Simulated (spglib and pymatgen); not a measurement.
Space group Fm-3m (No. 225); a = b = c = 10.628 Å, α = β = γ = 90.00°

```tsv
atom	site	symmetry	x	y	z
Cs	8c	-43m	0.2500	0.2500	0.2500
Li	4b	m-3m	0.5000	0.5000	0.5000
Y	4a	m-3m	0.0000	0.0000	0.0000
Cl	24e	4m.m	0.0000	0.0000	0.2497
```

Decompose the zone-centre vibrations into irreducible representations and say which are IR or Raman active.

Point group m-3m, 10 atoms in the primitive cell, 30 modes. Γ = A1g + Eg + T1g + 2T2g + 5T1u + T2u. Acoustic: T1u. IR active: 4T1u. Raman active: A1g + Eg + 2T2g. Silent: T1g + T2u. (Labels as in phonopy's character tables, standard setting.)

State what symmetry allows for the dielectric, piezoelectric and elastic tensors.


| Property | Value |
|---|---|
| Point group | m-3m |
| Centre of inversion | yes |
| Chiral (Sohncke) group | no |
| Spontaneous polarisation | forbidden |
| Dielectric tensor | 1 independent; non-zero ε11, ε22, ε33 |
| Piezoelectric tensor | all zero |
| Elastic tensor | 3 independent; non-zero C11, C12, C13, C22, C23, C33, C44, C55, C66 |

(Cartesian frame: a along x, b in the xy plane; Voigt indices.)

The structure is the DFT-relaxed one (GGA, GGA+U or r2SCAN) of Materials Project entry mp-567652. Analysis: spglib and pymatgen, 0.01 Å.
